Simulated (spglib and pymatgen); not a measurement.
Zr₆Al₂Fe in P-62m

Space group P-62m (No. 189); a = b = 7.945 Å, c = 3.312 Å, α = β = 90.00°, γ = 120.00°

| atom | site | symmetry | x | y | z |
|---|---|---|---|---|---|
| Zr | 3f | m2m | 0.0000 | 0.6014 | 0.0000 |
| Zr | 3g | m2m | 0.7519 | 0.7519 | 0.5000 |
| Al | 2d | -6.. | 0.3333 | 0.6667 | 0.5000 |
| Fe | 1a | -62m | 0.0000 | 0.0000 | 0.0000 |

In the conventional cell, repeated periodically, the Zr atom at (0.7519, 0.7519, 0.5000) of the first cell is removed; no atom relaxes.

Q: Which space group has the crystal after this change?

A: Orthorhombic, point group mm2 (order 4, from 12), Pearson symbol oS16. (No energy is implied.) Sites in one of the equivalent settings:

Space group Amm2 (No. 38); a = 3.312 Å, b = 13.760 Å, c = 7.945 Å, α = 90.00°, β = 90.00°, γ = 90.00°

| atom | site | symmetry | x | y | z |
|---|---|---|---|---|---|
| Zr | 4d | m.. | 0.0000 | 0.3007 | 0.3007 |
| Zr | 2a | mm2 | 0.0000 | 0.0000 | 0.3986 |
| Zr | 4e | m.. | 0.5000 | 0.1240 | 0.1240 |
| Al | 4e | m.. | 0.5000 | 0.1667 | 0.5000 |
| Fe | 2a | mm2 | 0.0000 | 0.0000 | 0.0000 |

Coordinates from mp-11038 of the Materials Project (computed, not measured). Analysis: spglib and pymatgen, 0.01 Å.
